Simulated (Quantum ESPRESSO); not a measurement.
# Energy and gap at +3 % biaxial strain: 1T-CdClBr, 1 layer

**Set-up.** Quantum ESPRESSO 7.5 driven by ASE, PBE, GBRV ultrasoft, ESM (bc1); atomic heights clamped; cell area 13.769 Å² at zero strain.

```tsv
strain (%)	energy (meV a cell)	gap on the mesh (eV)
−3	57.86	3.468
−1.5	15.40	3.381
0	0.00	3.290
+1.5	8.34	3.197
```

To predict: What are energy and gap at +3 %, and how stiff is the sheet?

**Worked estimate.** About zero, E'' = (15.40 + 8.34 − 2 × 0.00)/1.5² = 10.55 meV per %² and E' = (8.34 − 15.40)/3 = −2.35 meV per %. With E = A K ε², where K = (C11 + C22)/2 + C12 (C11 + C12 for a hexagonal sheet), K = 10.55 × 10/(2 × 13.769) × 16.02 = 61 N/m. The parabola gives E(+3 %) = 0.00 + 3 × (−2.35) + 4.5 × 10.55 = 40.4 meV. Continuing the last slope, the gap is 2 × 3.197 − 3.290 = 3.104 eV.

What the calculation gave: E = 37.8 meV and the gap 3.101 eV. The parabola misses by +2.6 meV, too high, since bonds soften under tension. The gap's line misses by +0.003 eV.

Caveats: Clamped heights stiffen sheets with several planes. Semilocal gap, no spin-orbit coupling.

Measured cost: 4.3 min on 2 MPI ranks of Arm Neoverse V2, shared host (Quantum ESPRESSO, whole script of 5 runs, PBE, CdBrCl, k-mesh 12×12×1, cutoff 40 Ry).

[Logs are printed without paths, hosts, clocks, repeated set-up lines and the standing remarks that a program may print on its own settings, such as how far it seeks lower states.]
